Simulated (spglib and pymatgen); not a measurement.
**Tc₂P₃: a form to analyse**

```cif
data_P12Tc8
_chemical_formula_sum 'Tc8 P12'
_space_group_name_H-M_alt 'C2/m'
_space_group_IT_number 12
_space_group_name_Hall '-C 2y'
_cell_length_a 12.33326
_cell_length_b 3.10800
_cell_length_c 9.00747
_cell_angle_alpha 90.000
_cell_angle_beta 123.950
_cell_angle_gamma 90.000
loop_
_atom_site_label
_atom_site_type_symbol
_atom_site_symmetry_multiplicity
_atom_site_Wyckoff_symbol
_atom_site_fract_x
_atom_site_fract_y
_atom_site_fract_z
_atom_site_occupancy
Tc1 Tc 4 i 0.36672 0.00000 0.14554 1
Tc2 Tc 4 i 0.25027 0.00000 0.36323 1
P1 P 4 i 0.09788 0.00000 0.62933 1
P2 P 4 i 0.08989 0.50000 0.32275 1
P3 P 4 i 0.11008 0.00000 0.03926 1
```

Which lines does a powder of this crystal give with Cu Kα radiation (λ = 1.54184 Å)?

Simulated powder pattern, Cu Kα, λ = 1.54184 Å (kinematic, ideal powder, no thermal factors, no anomalous dispersion; the 30 strongest lines at most, above 1 %, up to 2θ = 90°):

| 2θ (°) | d (Å) | I/Imax (%) | hkl |
|---|---|---|---|
| 17.34 | 5.115 | 64 | (200) |
| 20.14 | 4.410 | 26 | (-2 0 2) |
| 26.03 | 3.423 | 54 | (201) |
| 29.87 | 2.991 | 23 | (-2 0 3) |
| 29.95 | 2.984 | 27 | (-4 0 1) |
| 30.50 | 2.931 | 39 | (-1 1 1) |
| 33.37 | 2.685 | 26 | (-4 0 3) |
| 34.21 | 2.621 | 68 | (111) |
| 35.40 | 2.536 | 14 | (-1 1 2) |
| 36.88 | 2.437 | 12 | (202) |
| 37.46 | 2.401 | 100 | (-3 1 2) |
| 41.16 | 2.193 | 40 | (-2 0 4) |
| 42.32 | 2.136 | 26 | (-3 1 3) |
| 43.32 | 2.089 | 23 | (401) |
| 43.44 | 2.083 | 48 | (-1 1 3) |
| 44.59 | 2.032 | 17 | (-6 0 3) |
| 45.46 | 1.995 | 20 | (311) |
| 47.03 | 1.932 | 79 | (-5 1 2) |
| 47.62 | 1.910 | 21 | (-6 0 1) |
| 48.75 | 1.868 | 28 | (004) |
| 50.02 | 1.823 | 24 | (-3 1 4) |
| 54.17 | 1.693 | 63 | (312) |
| 54.55 | 1.682 | 13 | (-6 0 5) |
| 59.48 | 1.554 | 30 | (020) |
| 60.77 | 1.524 | 12 | (-8 0 4) |
| 69.66 | 1.350 | 17 | (-5 1 6) |
| 74.89 | 1.268 | 13 | (-2 2 4) |
| 75.73 | 1.256 | 11 | (115) |
| 78.09 | 1.224 | 11 | (-9 1 5) |
| 80.38 | 1.195 | 13 | (024) |

Coordinates from mp-11690 of the Materials Project (computed, not measured). Analysis: spglib and pymatgen, 0.01 Å.
